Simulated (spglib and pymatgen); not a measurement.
```cif
data_F8Li2Mn2
_chemical_formula_sum 'Li2 Mn2 F8'
_space_group_name_H-M_alt 'Cmmm'
_space_group_IT_number 65
_space_group_name_Hall '-C 2 2'
_cell_length_a 6.23145
_cell_length_b 6.50742
_cell_length_c 3.10681
_cell_angle_alpha 90.000
_cell_angle_beta 90.000
_cell_angle_gamma 90.000
loop_
_atom_site_label
_atom_site_type_symbol
_atom_site_symmetry_multiplicity
_atom_site_Wyckoff_symbol
_atom_site_fract_x
_atom_site_fract_y
_atom_site_fract_z
_atom_site_occupancy
Li1 Li 2 a 0.00000 0.00000 0.00000 1
Mn1 Mn 2 c 0.00000 0.50000 0.50000 1
F1 F 4 i 0.00000 0.30360 0.00000 1
F2 F 4 h 0.29111 0.50000 0.50000 1
```

### Question
Describe the stacking of atomic layers parallel to (001) and the surface mesh of an ideal cut.

### Answer
Surface mesh 4.505 Å × 4.505 Å, angle 92.5°, area 20.28 Å². The stacking repeats (up to a lateral shift) every 3.107 Å. Layers (atoms within 0.1 Å grouped), per mesh:

```csv
layer,height (Å),atoms,gap to next (Å)
1,0.00,F2 Li,1.55
2,1.55,F2 Mn,1.55
```

The structure is the DFT-relaxed one (GGA, GGA+U or r2SCAN) of Materials Project entry mp-1176621. Analysis: spglib and pymatgen, 0.01 Å.
